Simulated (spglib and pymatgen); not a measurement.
# K$_{5}$BaTaP$_{4}$: one structure

Space group Cc (No. 9); a = 10.1900 Å, b = 17.8351 Å, c = 7.9966 Å, α = 90.00°, β = 91.39°, γ = 90.00°

| atom | site | symmetry | x | y | z |
|---|---|---|---|---|---|
| K | 4a | 1 | 0.0052 | 0.5305 | 0.0007 |
| K | 4a | 1 | 0.2065 | 0.7327 | 0.0010 |
| K | 4a | 1 | 0.4941 | 0.6402 | 0.1765 |
| K | 4a | 1 | 0.2785 | 0.4326 | 0.1956 |
| K | 4a | 1 | 0.2172 | 0.0702 | 0.6673 |
| Ba | 4a | 1 | 0.3013 | 0.2342 | 0.9956 |
| Ta | 4a | 1 | 0.4980 | 0.1675 | 0.3951 |
| P | 4a | 1 | 0.4949 | 0.1719 | 0.6960 |
| P | 4a | 1 | 0.0015 | 0.2046 | 0.7923 |
| P | 4a | 1 | 0.1987 | 0.6053 | 0.3117 |
| P | 4a | 1 | 0.3041 | 0.1051 | 0.2826 |

### Question
List the strongest reflections for Fe Kα radiation (λ = 1.93735 Å).

### Answer
Simulated powder pattern, Fe Kα, λ = 1.93735 Å (kinematic, ideal powder, no thermal factors, no anomalous dispersion; the 30 strongest lines at most, above 1 %, up to 2θ = 90°):

```csv
2θ (°),d (Å),I/Imax (%),hkl
12.47,8.918,100,(020)
12.57,8.846,65,(110)
18.60,5.994,72,(-1 1 1)
18.73,5.953,36,(021)
19.00,5.870,18,(111)
21.75,5.135,29,(130)
28.73,3.905,14,(-2 2 1)
30.80,3.647,25,(022)
31.09,3.614,14,(112)
33.44,3.367,9.4,(150)
33.56,3.355,15,(240)
35.55,3.173,11,(-1 3 2)
35.99,3.136,15,(132)
36.28,3.111,46,(-2 4 1)+(-1 5 1)
36.36,3.105,32,(-3 1 1)
36.49,3.094,25,(151)
36.71,3.076,23,(241)
37.00,3.053,33,(311)
37.71,2.997,20,(-2 2 2)
37.99,2.976,22,(042)
38.54,2.935,24,(222)
40.69,2.786,10,(061)
40.70,2.786,9.0,(-3 3 1)
41.29,2.748,14,(331)
44.33,2.567,51,(260)
44.35,2.566,22,(-1 1 3)
44.59,2.553,12,(023)
44.71,2.547,24,(400)
68.57,1.720,9.7,(551)+(-4 4 3)
68.94,1.712,11,(390)
```

Structure: Materials Project mp-1223894, relaxed with DFT. Worked out with spglib and pymatgen to 0.01 Å.
